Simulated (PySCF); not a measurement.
Gas-phase reaction: c-Si3H6 + 2 C3H6 (cyclic) = 3 vinylsilane

Computed with PySCF (xtb for GFN2) and rigid-rotor harmonic-oscillator thermochemistry at 1 bar. † marks an energy on the PBE0/def2-TZVP geometry and frequencies; other levels use their own. MP2 and CCSD(T) freeze the core. 6-31G* has spherical d functions here. All species are closed-shell singlets. c-Si3H6: computed as isolated molecules; such fragments, hydroxides, amides, oligomers or adducts are transient or little studied in the gas. MP2 isn't extrapolated to the basis-set limit. CCSD(T) isn't extrapolated to the basis-set limit.

```csv
level,"ΔH°(298 K), kJ"
CCSD(T)/def2-TZVPP†,(withheld)
GFN2-xTB,-91
HF/6-31G*,(withheld)
MP2/def2-TZVPP†,-76
PBE/def2-TZVP†,-23
PBE0/def2-TZVP,(withheld)
r2SCAN/def2-TZVP†,-46
LDA/def2-TZVP†,(withheld)
ωB97M-V/def2-TZVP†,-84
```

Problem. Some entries are withheld; supply them.

Solution. 
- CCSD(T)/def2-TZVPP†, ΔH°(298 K), kJ: -94
- HF/6-31G*, ΔH°(298 K), kJ: -127
- PBE0/def2-TZVP, ΔH°(298 K), kJ: -14
- LDA/def2-TZVP†, ΔH°(298 K), kJ: 32
